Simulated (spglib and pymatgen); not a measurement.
# NaVS2: a form to analyse

Space group R3m, hexagonal axes (No. 160); a = b = 3.5716 Å, c = 20.0044 Å, α = β = 90.00°, γ = 120.00°

```json
[
 {"atom": "Na", "site": "3a", "symmetry": "3m", "x": "0.0000", "y": "0.0000", "z": "0.8338"},
 {"atom": "V", "site": "3a", "symmetry": "3m", "x": "0.0000", "y": "0.0000", "z": "0.0022"},
 {"atom": "S", "site": "3a", "symmetry": "3m", "x": "0.0000", "y": "0.0000", "z": "0.4023"},
 {"atom": "S", "site": "3a", "symmetry": "3m", "x": "0.0000", "y": "0.0000", "z": "0.6017"}
]
```

Task: Which lines does a powder of this crystal give with neutron radiation (λ = 1.5401 Å)?

Result: Simulated powder pattern, neutron, λ = 1.5401 Å (kinematic, ideal powder, no thermal factors, coherent scattering alone; the 30 strongest lines at most, above 1 %, up to 2θ = 90°):

| 2θ (°) | d (Å) | I/Imax (%) | hkl |
|---|---|---|---|
| 13.26 | 6.668 | 20 | (0003) |
| 29.18 | 3.057 | 50 | (1 0 -1 1) |
| 30.21 | 2.955 | 23 | (0 1 -1 2) |
| 34.04 | 2.631 | 100 | (1 0 -1 4) |
| 36.68 | 2.447 | 99 | (0 1 -1 5) |
| 40.54 | 2.223 | 33 | (0009) |
| 43.04 | 2.099 | 24 | (1 0 -1 7) |
| 46.66 | 1.945 | 10.0 | (0 1 -1 8) |
| 51.09 | 1.786 | 71 | (1 1 -2 0) |
| 53.03 | 1.725 | 8.8 | (1 1 -2 3) |
| 54.57 | 1.680 | 20 | (1 0 -1 10) |
| 55.02 | 1.667 | 6.9 | (0 0 0 12) |
| 58.84 | 1.568 | 12 | (0 1 -1 11) |
| 59.92 | 1.542 | 14 | (0 2 -2 1) |
| 62.82 | 1.478 | 35 | (0 2 -2 4) |
| 64.53 | 1.443 | 39 | (2 0 -2 5) |
| 67.17 | 1.392 | 86 | (1 1 -2 9) |
| 67.96 | 1.378 | 11 | (1 0 -1 13) |
| 68.96 | 1.360 | 11 | (0 2 -2 7) |
| 72.83 | 1.297 | 31 | (0 1 -1 14) |
| 78.01 | 1.224 | 12 | (0 2 -2 10) |
| 78.38 | 1.219 | 25 | (1 1 -2 12) |
| 81.63 | 1.178 | 7.9 | (2 0 -2 11) |
| 82.57 | 1.167 | 19 | (2 1 -3 1) |
| 83.08 | 1.161 | 9.0 | (1 2 -3 2) |
| 83.26 | 1.159 | 24 | (1 0 -1 16) |
| 85.13 | 1.138 | 49 | (2 1 -3 4) |
| 86.66 | 1.122 | 55 | (1 2 -3 5) |
| 88.88 | 1.100 | 9.7 | (0 1 -1 17) |
| 89.81 | 1.091 | 7.8 | (0 2 -2 13) |

The structure is the DFT-relaxed one (GGA, GGA+U or r2SCAN) of Materials Project entry mp-10225. (spglib and pymatgen; tolerance 0.01 Å.)
